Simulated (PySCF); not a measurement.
C2HF4, SMILES FC(F)[C](F)F, multiplicity 2. Atoms are numbered in the order given.

```xyz
7

F      1.1933    -1.3575    -0.3686
C      0.7169    -0.1210    -0.3533
F      1.3802     0.6536     0.4843
C     -0.7841    -0.0345    -0.2781
F     -1.2165    -0.3356     0.9780
F     -1.1740     1.2256    -0.5629
H     -1.2441    -0.7425    -0.9887
```
Charge 0, spin multiplicity 2.

Geometry optimised at B3LYP-D3(BJ)/def2-SVP. The isomer is the one that the SMILES or the coordinates give; other isomers of the formula were not compared. Other conformers were not sampled.

Calculation: PySCF with B3LYP/pcH-1.

Unrestricted Kohn–Sham, ⟨S²⟩ = 0.752. Hyperfine tensors hold the contact and dipolar terms, without spin-orbit corrections.

Q: Estimate the hyperfine couplings. (Estimate from the structure and the level; the computed values follow.)

A: 
| nucleus | A(iso) (MHz) | A(iso) (G) | dipolar principal values (MHz) |
|---|---|---|---|
| 19F no. 1 | 214.8 | 76.6 | -248.3, -223.7, 472.0 |
| 13C no. 2 | 385.7 | 137.6 | -78.7, -78.0, 156.7 |
| 19F no. 3 | 217.0 | 77.4 | -246.6, -223.3, 469.9 |
| 13C no. 4 | 56.1 | 20.0 | -6.1, -5.0, 11.1 |
| 19F no. 5 | 141.0 | 50.3 | -88.1, -80.1, 168.1 |
| 19F no. 6 | 10.0 | 3.6 | -13.1, -9.5, 22.6 |
| 1H no. 7 | -3.7 | -1.3 | -7.2, -4.7, 11.9 |

Q: And the g tensor (effective nuclear charges for spin-orbit coupling, GIAO)? (The exact figures need the calculation; the answer reports its results.)

A: principal values 2.0019, 2.0050, 2.0053; isotropic 2.0041.
